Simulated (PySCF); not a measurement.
Gas-phase reaction: BHCl2 + HCl = BCl3 + 2 H

Energies from PySCF, thermal terms from the rigid-rotor harmonic-oscillator model, ideal gas at 1 bar. † marks an energy on the PBE0/def2-TZVP geometry and frequencies; other levels use their own. MP2 freezes the core. 6-31G* has spherical d functions here. Open shells (unrestricted): H (multiplicity 2); the rest are closed-shell singlets. B3LYP is the form with VWN-RPA correlation. MP2 isn't extrapolated to the basis-set limit; its ΔH°(298 K) is 313.0 kJ in def2-SVP and 341.7 kJ in def2-TZVPP. The harmonic model lacks anharmonicity and excited electronic states, which grow with temperature; levels with a mode under 35 cm⁻¹ are left out.

ΔH° and ΔS° at 298 K: B3LYP/6-31G* 370 kJ, 64 J/K; BLYP/def2-TZVP† 376 kJ, 64 J/K; M06-2X/def2-TZVP† 362 kJ, 64 J/K; MP2/def2-SVP† 313 kJ, 64 J/K; MP2/def2-TZVPP† 342 kJ, 64 J/K; PBE0/def2-SVP† 335 kJ, 64 J/K.

Task: With the heat capacities included, give log10 K (1 bar) at 500, 600, 1000, 1800, 2500 K from B3LYP/6-31G*, BLYP/def2-TZVP†, M06-2X/def2-TZVP†, MP2/def2-SVP†, MP2/def2-TZVPP†, PBE0/def2-SVP†.

Result: 
```tsv
T (K)	B3LYP/6-31G*	BLYP/def2-TZVP†	M06-2X/def2-TZVP†	MP2/def2-SVP†	MP2/def2-TZVPP†	PBE0/def2-SVP†
500	-35.1	-35.8	-34.3	-29.2	-32.2	-31.4
600	-28.6	-29.1	-27.9	-23.6	-26.1	-25.5
1000	-15.3	-15.7	-14.9	-12.4	-13.9	-13.5
1800	-6.3	-6.5	-6.1	-4.6	-5.5	-5.3
2500	-3.1	-3.2	-2.9	-1.9	-2.5	-2.3
```
